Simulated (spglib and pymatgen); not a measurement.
Total pair distribution g(r) of the ideal crystal, all pairs weighted alike, broadened by a Gaussian of σ = 0.08 Å:

```
r (Å)  g(r)
-----  ----
1.6    0.00
1.7    0.08
1.8    0.64
1.9    1.69
2.0    1.36
2.1    0.38
2.2    0.45
2.3    0.78
2.4    0.71
2.5    0.39
2.6    0.85
2.7    2.01
2.8    2.59
2.9    2.13
3.0    1.31
3.1    0.71
3.2    1.12
3.3    1.00
3.4    0.50
3.5    0.97
3.6    1.28
3.7    0.71
3.8    0.44
3.9    0.54
4.0    0.69
4.1    0.74
4.2    0.96
4.3    1.00
4.4    0.64
4.5    0.56
4.6    1.08
4.7    1.49
4.8    1.58
4.9    1.51
5.0    1.23
5.1    1.37
5.2    1.59
5.3    1.19
5.4    0.80
5.5    0.44
5.6    0.38
5.7    0.58
5.8    0.57
5.9    0.92
6.0    1.55
```

**Question.** Pick the candidate that matches the pair distribution.
(A) Ba4Na2W2O11, Amm2 (No. 38), a = 8.7098 Å, b = 8.4102 Å, c = 8.5785 Å, α = β = γ = 90.00°
(B) Ba2FeWO6, I4/mmm (No. 139), a = b = 5.9227 Å, c = 8.1268 Å, α = β = γ = 90.00°
(C) Ba4Na(BiO4)3, Im-3m (No. 229), a = b = c = 8.6993 Å, α = β = γ = 90.00°
(D) NaSc(WO4)2, P2/c (No. 13), a = 10.1935 Å, b = 5.8770 Å, c = 5.1529 Å, α = γ = 90.00°, β = 91.44°

**Answer.** A, Ba4Na2W2O11, Amm2 (No. 38), a = 8.7098 Å, b = 8.4102 Å, c = 8.5785 Å, α = β = γ = 90.00°

Other candidates: Ba4Na(BiO4)3, DFT-relaxed, Materials Project mp-559352; Ba2FeWO6, DFT-relaxed, Materials Project mp-18845; NaSc(WO4)2, DFT-relaxed, Materials Project mp-1210161.

The structure is the DFT-relaxed one (GGA, GGA+U or r2SCAN) of Materials Project entry mp-1228581. (spglib and pymatgen; tolerance 0.01 Å.)
